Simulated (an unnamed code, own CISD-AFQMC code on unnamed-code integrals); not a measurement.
BF, SMILES `[B]F` (lower singlet) (charge 0, multiplicity 1). This singlet lies 3.62 eV below the relaxed triplet at the level composite: frozen-core CCSD(T) with HF/cc-pV5Z and the correlation energy extrapolated as X^-3 from cc-pVQZ and cc-pV5Z, plus CCSDT(Q) minus CCSD(T) in cc-pVTZ // B3LYP-D3(BJ)/def2-TZVP (unnamed code).

Z-matrix (Å, degrees):
```
B
F 1 1.2649
```
Charge 0, multiplicity 1.

Frozen-core energies in cc-pVDZ from the unnamed code at a geometry from B3LYP-D3(BJ)/def2-TZVP; the HF reference has <S^2> = 0.00 and the T1 diagnostic is 0.017.

| level | energy (Ha) | difference from CCSDTQ (mHa) |
|---|---|---|
| HF | -124.10750 | 272.72 |
| MP2 | -124.35729 | 22.93 |
| CCSD | -124.37334 | 6.89 |
| CCSD(T) | -124.37928 | 0.94 |
| CCSDT | -124.37969 | 0.54 |
| CCSDT(Q) | -124.38028 | -0.05 |
| phaseless AFQMC, CISD trial (own CISD-AFQMC code on the unnamed code integrals; ±0.25 mHa) | -124.38009 | 0.14 |
| CCSDTQ | -124.38023 | 0.00 |
